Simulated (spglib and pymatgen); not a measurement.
HfZn$_{3}$ in P6₃/mmc

Space group P6₃/mmc (No. 194); a = 5.7652 Å, b = 5.7652 Å, c = 4.3389 Å, α = 90.00°, β = 90.00°, γ = 120.00°

```
atom  site  symmetry       x       y       z
----  ----  --------  ------  ------  ------
Hf      2d      -6m2  0.6667  0.3333  0.2500
Zn      6h       mm2  0.1589  0.3178  0.2500
```

**Question.** Expand the sites to the full conventional cell.

**Answer.** 8 atoms, in fractional coordinates:

```json
[
 {"atom": "Hf", "x": "0.3333", "y": "0.6667", "z": "0.7500"},
 {"atom": "Hf", "x": "0.6667", "y": "0.3333", "z": "0.2500"},
 {"atom": "Zn", "x": "0.1589", "y": "0.3178", "z": "0.2500"},
 {"atom": "Zn", "x": "0.1589", "y": "0.8411", "z": "0.2500"},
 {"atom": "Zn", "x": "0.3178", "y": "0.1589", "z": "0.7500"},
 {"atom": "Zn", "x": "0.6822", "y": "0.8411", "z": "0.2500"},
 {"atom": "Zn", "x": "0.8411", "y": "0.1589", "z": "0.7500"},
 {"atom": "Zn", "x": "0.8411", "y": "0.6822", "z": "0.7500"}
]
```

Coordinates from mp-866108 of the Materials Project (computed, not measured). Analysis: spglib and pymatgen, 0.01 Å.
